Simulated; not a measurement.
**Optical spectrum of SnS2/SnS2/SnS2 (1T multilayer) with electron-hole interaction**

How strongly are electron and hole bound in SnS2/SnS2/SnS2 (1T multilayer), and what does that do to ε₂?

Method: G0W0 and the Bethe-Salpeter equation on PBE, plane waves, PAW.

## Step 1: The structure

The cell holds 9 atoms: 3 Sn and 6 S. Its edges and angles: a = 3.669 Å, b = 3.669 Å, c = 52.400 Å, α = 90.0°, β = 90.0°, γ = 120.0°. Regions: layer 1 (SnS2), 3 atoms (1 Sn and 2 S); layer 2 (SnS2), 3 atoms (1 Sn and 2 S); layer 3 (SnS2), 3 atoms (1 Sn and 2 S). Vacuum lies along c.

The structure was relaxed with PBE-D3(BJ). The runs that relaxed it are not among those shown. The Coulomb interaction is cut off across the vacuum.

## Step 2: G0W0 for the gap opening

G0W0 replaces the xc potential by the self-energy, built once from these orbitals. Only a window of levels is corrected, while the sums run over the empty bands that the input names. This step takes PAW set soft_1 files.

This step: G0W0 on PBE, plane waves, PAW; PAW set soft_1.

Contents of input.yaml:

```yaml
crystal:
  lattice:
    - [3.6694290273, 0.0, 0.0]
    - [-1.8347145136, 3.177818755, 0.0]
    - [0.0, 0.0, 52.4]
  atoms:
    - { symbol: Sn, position: [0.0, 0.0, 0.3889568401] }
    - { symbol: S, position: [0.3333333333, 0.6666666667, 0.4171788905] }
    - { symbol: S, position: [0.6666666667, 0.3333333333, 0.3606875406] }
    - { symbol: Sn, position: [0.0, 0.0, 0.5] }
    - { symbol: S, position: [0.3333333333, 0.6666666667, 0.5282058993] }
    - { symbol: S, position: [0.6666666667, 0.3333333333, 0.4717941007] }
    - { symbol: Sn, position: [0.0, 0.0, 0.6110431599] }
    - { symbol: S, position: [0.3333333333, 0.6666666667, 0.6393124594] }
    - { symbol: S, position: [0.6666666667, 0.3333333333, 0.5828211095] }
  periodic: [true, true, false]
kpoints:
  mp_grid: { grid: [6, 6, 1] }
hamiltonian:
  xc: pbe
  pseudopotentials: { kind: paw, paw: { folder: soft_1 } }
scf:
  occupations: { method: fixed }
  convergence: { dr2_threshold: 1.0e-10 }
gw:
  n_empty_bands: 812
  ecut_chi: 70.0
  qp_bands: [v3, c3]
  qp_kpoints: band_edges
  screening: { model: contour_deformation }
```

The run is started by

```
> dft run input.yaml --threads 3 --pin off --max-ram 92160MiB --backend cuda --events-out ev --progress --plain --runs-dir out --devices 1 --max-vram 13GiB
```

Numbers of over 12 decimals in the logs are rounded to 6 here.

The program printed:

```text
GPUs: using 1 of 1 available (devices: 1).
Engine: dft, x86_64-unknown-linux-gnu
Pseudopotentials: kind: paw
Pseudopotential: Sn, paw, valence charge 14, recommended cutoff 420 eV (normal), soft_1/Sn.paw
Pseudopotential: S, paw, valence charge 6, recommended cutoff 420 eV (normal), soft_1/S.paw
Functional definition: PBE
  parameter kappa = 0.804
  parameter beta = 0.066725
  exchange = pbe_x(kappa = kappa, mu = beta*pi^2/3)
  correlation = pbe_c(beta = beta)
device memory: the entry about to start is reckoned to put 4.7 GiB on a device that reports 43.9 GiB free (of which the cap on the GPU budget leaves the run 13.0 GiB)
GPU FFT provider: cuFFT
GPU libraries: cuBLAS 13.8.2, cuFFT 12.4.0, cuSOLVER 12.3.4
Crystal: 9 atoms, lattice volume = 611.025 Å³
Basis set: ecut = 420 eV, 11923 PW (Γ)
Bands: 48, of which v1, the nominal top of the filled ones, is band 39 counted from 1 (38 counted from 0)
Symmetry: 12 space group operations
Space group: P-3m1 (ITA 164), of the structure as read, at distance tolerance 8.5e-5 Å
k-points: 7 of 36
Non-local potential: Sn, projectors of the file, l = 0: 2, l = 1: 2, l = 2: 2, l = 3: 1
Non-local potential: S, projectors of the file, l = 0: 2, l = 1: 2, l = 2: 1
PAW form: soft (Blöchl's): semilocal exchange-correlation on the pseudo side does not see the compensation charge
PAW one-centre angular grid: Sn, 590 points (default); XC on 64 Gauss nodes
PAW one-centre angular grid: S, 110 points (default); XC on 64 Gauss nodes
Initial density: superposition of atomic densities (neutral atoms: chi_scale 0, normalization atom)
Initial wavefunctions: pseudopotential atomic-orbital guess
[...]
k-point 6: bands = [... 35 lower, -7.4329, -7.4329, -7.0432, -7.0432, -4.5342, -4.1428, -3.7568, -1.1105, ... 5 higher]
--- G₀W₀: contour deformation, 6 samples at zero and on the imaginary axis and 1 off it, 36 q-points, 812 empty bands' worth ---
  eigenvalues of the whole cell's RPA ε∞ on this k-mesh (on a slab, of 1 + 4πα/V) = 1.2748, 3.5504, 3.5504; static W/v taken at q = 0 is 0.410887
  bands read: the sum over 851 bands ends inside a degenerate multiplet in 1 slot, whose members it reads at an even weight; the widest, k=0: bands 851 to 852 (counted from 1) at 1/2 each
  gw.qp_kpoints: band_edges: 7 of 7 stored k-points solved, in 1 pass; an edge of the gap read off the rows below is read off those points alone
    ik  band        ε_KS         Σx   Σc(E_QP)       V_xc       Z   E_QP_lin       E_QP  E_QP is
     0    37     -6.8735   -17.8547     2.2272   -15.2380  0.7303    -7.2668    -7.2631  root
     0    38     -6.8487   -18.2987     1.9760   -15.9669  0.7323    -7.2073    -7.2044  root
     0    39     -6.8487   -18.2987     1.9760   -15.9669  0.7323    -7.2073    -7.2044  root
     0    40     -4.6452   -11.7492    -3.0950   -15.4099  0.7755    -4.0751    -4.0796  root
     0    41     -4.1975   -11.8598    -3.1493   -15.6484  0.7674    -3.5509    -3.5583  root
     0    42     -3.7552   -12.0741    -3.3846   -16.1357  0.7608    -3.0684    -3.0782  root
     1    37     -6.8004   -18.2119     1.9936   -15.8431  0.7303    -7.1788    -7.1755  root
     1    38     -6.7552   -18.1318     2.2396   -15.4908  0.7314    -7.1603    -7.1565  root
[...]
6    39     -7.0432   -18.0380     2.2618   -15.3547  0.7265    -7.4692    -7.4646  root
     6    40     -4.5342   -10.7503    -3.2099   -14.5694  0.7597    -3.9184    -3.9250  root
     6    41     -4.1428   -11.1388    -3.3720   -15.2073  0.7491    -3.4348    -3.4464  root
     6    42     -3.7568   -11.6416    -3.6074   -15.9839  0.7392    -3.0046    -3.0219  root
[key lines of the parts left out:]
SCF converged after 13 iterations
Free energy (F): -23488.525537 eV
Fermi energy:    -6.728829 eV
```

Elapsed: 70 s, on 1 × NVIDIA H100 80GB HBM3 (shared by 6 runs) with 3 threads of AMD EPYC 7R13 (Zen 3), shared host; peak memory 3.4 GiB; 1.9 min of CPU time.

Numbers from this step:

```
bands summed                                 : 851
plane waves in the screening matrix          : 869
q-points in the mesh                         : 36
G0W0 gap on the mesh                         : 2.429 eV
k of the valence top                         : 0, 0.1667, 0
k of the conduction bottom                   : 0, -0.5, 0
starting gap on the mesh                     : 1.527 eV
Z at the valence top                         : 0.7338
Z at the conduction bottom                   : 0.7660
least direct G0W0 gap on the computed points : 2.657 eV
```

The gap on the mesh goes from 1.53 eV to 2.43 eV, a correction of +0.90 eV. Between the two edge states, bare exchange in place of the xc potential would open the gap by 5.88 eV, and correlation takes back 4.97 eV.

The least gap on the mesh changes by +0.902 eV and the levels at the start's least direct gap part by 0.931 eV; the latter is taken as a rigid shift (scissors) of the empty bands in the next step.

## Step 3: Excitons and spectrum

Optical absorption needs the electron-hole interaction, solved here in a basis of vertical transitions on the mesh. The screening is rebuilt for this mesh, statically, with 351 empty bands and 100 eV, which need not match the G0W0 run that gave the shift.

This step: Bethe-Salpeter equation with static RPA screening on PBE, plane waves, PAW; PAW set soft_1.

input.yaml, the sections that differ from step 2:

```yaml
kpoints:
  mp_grid: { grid: [9, 9, 1] }
scf:
  occupations: { method: fixed }
gw:
  n_empty_bands: 351
  ecut_chi: 100
  qp_bands: [v1, c1]
  qp_kpoints: []
  bse:
    transition_bands: [v10, c6]
    qp_source: scissors
    spin: both
    broadening: 0.05
    e_max: 6
    de: 0.05
    n_excitons: 12
    scissors: 0.931
# crystal, hamiltonian: as in step 2
```

The program printed:

```text
GPUs: using 1 of 1 available (devices: 1).
[...]
GPU FFT provider: cuFFT
GPU libraries: cuBLAS 13.8.2, cuFFT 12.4.0, cuSOLVER 12.3.4
Crystal: 9 atoms, lattice volume = 611.025 Å³
Basis set: ecut = 420 eV, 11923 PW (Γ)
Bands: 48, of which v1, the nominal top of the filled ones, is band 39 counted from 1 (38 counted from 0)
[... 1 set-up line left out ...]
[...]
k-points: 12 of 81
[...]
GPU buffer pool allocated for 225000 grid points (all kernels)
[...]
SCF iter   1: F=—  HF=-23490.070030 eV  |F-HF|=—  |Δ(HF+E_count)|=         —  Δρ=2.34e-2  dr2=5.32e0  ethr=3.10e-3  ⟨swp⟩=7.8  Hψ=2972  notcnv=0  defer=76
[...]
SCF iter  12: F=-23488.541910 eV  HF=-23488.541910 eV  |F-HF|=1.34e-8  |Δ(HF+E_count)|=   4.44e-8  Δρ=1.05e-6  dr2=1.56e-8  ethr=1.28e-10  ⟨swp⟩=26.6  Hψ=4331  notcnv=0
SCF 1 converged in 12 iterations: F = -23488.541910 eV  dr2 = 1.56e-8
[...]
NSCF: frozen V_eff on 12 k-points
[...]
G₀W₀ screening: q 1/12
[... further progress lines ...]
BSE kernel: spin channel 1/2
BSE solve: spin channel 1/2
BSE kernel: spin channel 2/2
BSE solve: spin channel 2/2
[...]
SCF converged after 12 iterations
Free energy (F): -23488.541910 eV
[...]
Internal energy: -23488.541910 eV  (E = F + TS)
E sigma→0 (E₀):  -23488.541910 eV
Fermi energy:    -6.674056 eV
[...]
--- Band table (eV; the first three rows and the last of 12) ---
  k-point 0: bands = [... 35 lower, -6.8913, -6.8770, -6.8525, -6.8525, -4.6481, -4.2003, -3.7582, -2.9831, ... 5 higher]
  k-point 1: bands = [... 35 lower, -6.8946, -6.8050, -6.7643, -6.7502, -4.0508, -3.8771, -3.7081, -2.3931, ... 5 higher]
  k-point 2: bands = [... 35 lower, -6.9632, -6.8409, -6.7925, -6.7531, -4.2770, -4.0470, -3.8420, -2.0312, ... 5 higher]
  k-point 11: bands = [... 35 lower, -7.4363, -7.4363, -7.0468, -7.0468, -4.5371, -4.1458, -3.7600, -1.1131, ... 5 higher]
--- G₀W₀: static screening alone, 81 q-points, 351 empty bands' worth ---
[...]
no quasiparticle row is asked (gw.qp_kpoints: []): no self-energy is formed
--- BSE, the full Hamiltonian: transition bands 30..45 (1-based), QP source scissors Δ = 0.9310 eV, η = 0.0500 eV ---
  direct gap over the transition bands E_g = 2.6521 eV
  independent-particle ε₂ (isotropic): the first peak in photon energy that reaches 0.5 of the largest value on the photon grid stands at 4.8000 eV
  singlet: D = 4900 transitions (at most N_k N_v N_c = 81·11·7), matrices of 32.02 MB by symmetry, their asymmetry as assembled 4.80e-13
    solver: dense (4900 poles)
    ε₂ (isotropic): the first peak in photon energy that reaches 0.5 of the largest value on the photon grid stands at 3.9500 eV
    lowest excitons Ω (binding E_g − Ω): Ω1 = 2.1298 eV (0.5223 eV) Ω2 = 2.1348 eV (0.5173 eV) Ω3 = 2.1468 eV (0.5052 eV)
  triplet (exchange-off; dark — its exciton energies are the physical product): D = 4900 transitions (at most N_k N_v N_c = 81·11·7), matrices of 32.02 MB by symmetry, their asymmetry as assembled 4.84e-13
    solver: dense (4900 poles)
[...]
```

Run time: 1.7 min. Hardware: 1 × NVIDIA H100 80GB HBM3 (shared by 6 runs) with 3 threads; peak memory 5.4 GiB; 3.9 min of CPU time.

bse_excitons.tsv:

```text
# bse excitons: channel = singlet, n_excitons = 12 (ranked ascending in energy_ev)
# transition_bands = [30, 45] (1-based inclusive; [v10, c6]), kernel dimension D = 4900 (at most N_k N_v N_c = 81 x 11 x 7), memory of the matrices that symmetry leaves = 32022208 bytes
# qp_source = scissors, shift_ev = 0.931000
# broadening_ev = 0.050000
# hamiltonian = full (excitation and de-excitation coupled)
# exchange_cutoff = 292.890 eV
# solver = dense
# direct_gap_ev = 2.652055
# matrix_asymmetry = 4.799975e-13
# rank	energy_ev	weight_ang2	binding_ev
1	2.129797	0.000000e0	0.522258
2	2.134790	0.000000e0	0.517265
3	2.146841	0.000000e0	0.505214
4	2.146841	0.000000e0	0.505214
5	2.152459	2.101392e-1	0.499596
6	2.152459	2.101392e-1	0.499596
7	2.226243	0.000000e0	0.425812
8	2.243169	0.000000e0	0.408886
9	2.243169	0.000000e0	0.408886
10	2.268340	0.000000e0	0.383715
11	2.272610	2.069583e-3	0.379445
12	2.272610	2.069583e-3	0.379445
```

bse_excitons_triplet.tsv:

```text
# bse excitons: channel = triplet (dark — its exciton energies are the physical product), n_excitons = 12 (ranked ascending in energy_ev)
# transition_bands = [30, 45] (1-based inclusive; [v10, c6]), kernel dimension D = 4900 (at most N_k N_v N_c = 81 x 11 x 7), memory of the matrices that symmetry leaves = 32022208 bytes
# qp_source = scissors, shift_ev = 0.931000
# broadening_ev = 0.050000
# hamiltonian = full (excitation and de-excitation coupled)
# exchange_cutoff = none
# solver = dense
# direct_gap_ev = 2.652055
# matrix_asymmetry = 4.835312e-13
# rank	energy_ev	weight_ang2	binding_ev
1	2.091123	0.000000e0	0.560932
2	2.091123	0.000000e0	0.560932
3	2.094331	1.524444e-1	0.557724
4	2.094331	1.524444e-1	0.557724
5	2.124677	0.000000e0	0.527378
6	2.129354	0.000000e0	0.522701
7	2.187339	0.000000e0	0.464716
8	2.187339	0.000000e0	0.464716
9	2.221180	0.000000e0	0.430875
10	2.256257	2.680964e-2	0.395798
11	2.256257	2.680964e-2	0.395798
12	2.267310	0.000000e0	0.384745
```

Numbers from this step:

```yaml
lowest_singlet_exciton: 2.130 eV
binding_of_the_lowest_state_below_the_direct_gap: 0.5223 eV
direct_gap_of_the_transition_levels: 2.652 eV
transitions_in_the_window: 4900
lowest_triplet_exciton: 2.091 eV
triplet_binding: 0.5609 eV
```

The lowest singlet stands at 2.130 eV, 0.522 eV under the least direct gap on its mesh.

The ε₂ has structure finer than the step of the table below, so its rows give means over 0.25 eV, whole bins alone (the curve runs from 0 to 6 eV). Peaks (eV: height): BSE xx=yy 3.050: 3.41, 4.100: 8.86, 4.800: 5.24, 5.150: 8.51; BSE zz 3.700: 0.129, 3.900: 0.125, 4.500: 0.0710, 5.300: 0.0447; no interaction, no local fields xx=yy 3.550: 2.00, 4.800: 6.01, 5.400: 3.78, 5.750: 4.39; no interaction, no local fields zz 3.300: 2.15, 3.650: 2.97, 4.800: 1.91, 5.700: 2.69.

Lorentzian half-width 0.05 eV; transition window only. Limits: finite bands, cutoff and mesh; coarse mesh for a sheet; no spin-orbit coupling; exciton not shown settled in the k mesh. Table of ε₂ by photon energy; means over each step:

```csv
photon energy (eV),BSE xx=yy,BSE zz,"no interaction, no local fields xx=yy","no interaction, no local fields zz"
0.25,0.00263,9.5e-5,0.00150,0.00133
0.50,0.00542,1.9e-4,0.00307,0.00273
0.75,0.00857,3.0e-4,0.00477,0.00427
1.00,0.0124,4.2e-4,0.00669,0.00605
1.25,0.0173,5.5e-4,0.00896,0.00823
1.50,0.0242,7.3e-4,0.0118,0.0110
1.75,0.0354,9.6e-4,0.0154,0.0149
2.00,0.0715,0.00132,0.0207,0.0207
2.25,0.154,0.00210,0.0294,0.0305
2.50,0.633,0.00559,0.0574,0.0505
2.75,1.17,0.0268,0.159,0.116
3.00,2.27,0.0291,0.408,0.853
3.25,1.90,0.0504,0.828,1.96
3.50,1.69,0.0808,1.59,1.83
3.75,2.40,0.110,1.53,1.88
4.00,6.07,0.107,1.36,1.32
4.25,4.97,0.0679,1.35,1.26
4.50,2.38,0.0544,2.47,1.21
4.75,3.30,0.0205,5.11,1.43
5.00,3.46,0.0164,3.46,1.45
5.25,4.65,0.0264,3.17,1.23
5.50,2.06,0.0239,2.98,1.08
5.75,1.85,0.0209,4.02,1.63
```

Lorentzian half-width 0.05 eV; transition window only. The ε₁ by photon energy:

```
photon energy (eV)  BSE xx=yy  BSE zz  no interaction, no local fields xx=yy  no interaction, no local fields zz
              0.00       2.64    1.24                                   2.38                                2.08
              0.25       2.64    1.24                                   2.39                                2.08
              0.50       2.66    1.24                                   2.40                                2.09
              0.75       2.70    1.24                                   2.42                                2.11
              1.00       2.75    1.24                                   2.45                                2.13
              1.25       2.82    1.24                                   2.49                                2.17
              1.50       2.92    1.25                                   2.54                                2.21
              1.75       3.07    1.25                                   2.61                                2.28
              2.00       3.29    1.26                                   2.69                                2.37
              2.25       3.58    1.26                                   2.82                                2.49
              2.50       3.98    1.28                                   3.00                                2.68
              2.75       4.39    1.29                                   3.24                                3.03
              3.00       4.81    1.29                                   3.63                                4.01
              3.25       3.11    1.30                                   3.88                                2.80
              3.50       3.76    1.30                                   3.86                                2.64
              3.75       4.61    1.25                                   3.24                                1.29
              4.00       4.32    1.22                                   3.01                                1.81
              4.25     0.0510    1.19                                   3.91                                1.96
              4.50      0.188    1.21                                   4.58                                1.59
              4.75       2.77    1.22                                   3.76                                2.31
              5.00       1.53    1.24                                  0.889                                1.67
              5.25      -3.17    1.28                                   1.97                                1.68
              5.50      -1.20    1.27                                   1.07                                1.92
              5.75      -1.01    1.28                                   1.38                               0.930
              6.00     -0.894    1.28                                 -0.796                                2.29
```

## Step 4: Summary of results

```json
{"direct gap of the transition levels": "2.652 eV", "lowest singlet exciton": "2.130 eV (not shown settled in the k mesh)", "binding of the lowest state below the direct gap": "0.522 eV (not shown settled in the k mesh)", "lowest triplet exciton": "2.091 eV (not shown settled in the k mesh)", "BSE settings": "9×9×1 mesh, bands v10 to c6, scissors 0.931 eV, screening to 100 eV, broadening 0.05 eV", "known limits": "not at the basis limit; coarse mesh for a sheet; no spin-orbit coupling"}
```

The lowest singlet lies at 2.130 eV, 0.522 eV below the direct gap of 2.652 eV; all 12 listed states are dark or nearly so. The lowest triplet lies 39 meV below the lowest singlet, which need not be its partner. Averaged over the axes, the tallest peak within the window lies at 4.8 eV without the electron-hole terms and at 4.1 eV with them, not always the same feature; heights are per volume of the cell and fall as the vacuum grows. On so coarse a mesh in the plane the binding of a sheet's exciton may be far from its limit; no second mesh was run. A rigid shift treats all transitions alike. In the G0W0 table the openings from the upper filled bands to the empty bands at the same k run from +0.92 to +1.22 eV (median +1.06), where the shift is +0.93 eV, so peaks stand off by such differences. Screening is static and electronic alone, with no phonons, and the spectrum holds only transitions inside the band window. The mesh in the plane is coarse for a sheet; gap and any exciton binding can still move on denser ones. The many-body steps are scalar-relativistic: spin-orbit coupling is not in them.

[Paths, hosts, dates, memory and timing lines, banners, echoed tables and standing remarks are left out of the program output.]

[Logs are printed without paths, hosts, clocks, repeated set-up lines and the standing remarks that a program may print on its own settings, such as how far it seeks lower states.]

[Runs of the session that timed out or met a known fault of the program may be left out.]

[Cells called generated may have been cut or substituted from an entry of the Crystallography Open Database or the Materials Project.]

[Hosts, paths, dates, database ids (printed as entryN), source tags and the programs' standing remarks are cut or masked in the printed files.]
